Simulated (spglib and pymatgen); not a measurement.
Space group Pm-3n (No. 223); a = b = c = 4.9763 Å, α = β = γ = 90.00°

| atom | site | symmetry | x | y | z |
|---|---|---|---|---|---|
| Mo | 6c | -4m.2 | 0.0000 | 0.5000 | 0.2500 |
| Os | 2a | m-3. | 0.0000 | 0.0000 | 0.0000 |

**Question.** Generate every atomic position in the conventional cell.

**Answer.** 8 atoms, in fractional coordinates:

```tsv
atom	x	y	z
Mo	0.0000	0.5000	0.2500
Mo	0.0000	0.5000	0.7500
Mo	0.2500	0.0000	0.5000
Mo	0.5000	0.2500	0.0000
Mo	0.5000	0.7500	0.0000
Mo	0.7500	0.0000	0.5000
Os	0.0000	0.0000	0.0000
Os	0.5000	0.5000	0.5000
```

Coordinates from mp-801 of the Materials Project (computed, not measured). By spglib and pymatgen, symprec 0.01 Å.
